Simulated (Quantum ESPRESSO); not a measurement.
```yaml
crystal:
  lattice:
    - [0.00000, 4.43030, 4.43030]
    - [4.43030, 0.00000, 4.43030]
    - [4.43030, 4.43030, 0.00000]
  atoms:
    - { symbol: Rb, position: [0.75000, 0.75000, 0.75000] }
    - { symbol: Rb, position: [0.25000, 0.25000, 0.25000] }
    - { symbol: Na, position: [0.50000, 0.50000, 0.50000] }
    - { symbol: In, position: [0.00000, 0.00000, 0.00000] }
    - { symbol: F, position: [0.76171, 0.23829, 0.23829] }
    - { symbol: F, position: [0.23829, 0.76171, 0.76171] }
    - { symbol: F, position: [0.23829, 0.76171, 0.23829] }
    - { symbol: F, position: [0.76171, 0.23829, 0.76171] }
    - { symbol: F, position: [0.23829, 0.23829, 0.76171] }
    - { symbol: F, position: [0.76171, 0.76171, 0.23829] }
```
The cell comes from the Materials Project (a computed structure). It is Rb2NaInF6 in Fm-3m; whether this form has been observed was not checked. Stability against distortions was not tested.

With PBE (a modified build of Quantum ESPRESSO; gradients by PAW reconstruction on its ground state; JTH PAW datasets, 30 Ha):

| quantity | PBE |
|---|---|
| Vzz F (a.u.) | 0.829 |

Cores are frozen. Against all-electron runs on small test molecules, this scheme's |Vzz| missed by −6 to +4 % (−29 % in KF) on F.

Q: What does the LDA, on its own JTH datasets and the same geometry, give?

A: 
| quantity | LDA | LDA − PBE |
|---|---|---|
| Vzz F (a.u.) | 0.847 | +0.019 |

As single numbers, gradients under 0.02 a.u. lie near what cutoff and mesh leave (some 0.003 a.u. in our sweeps).
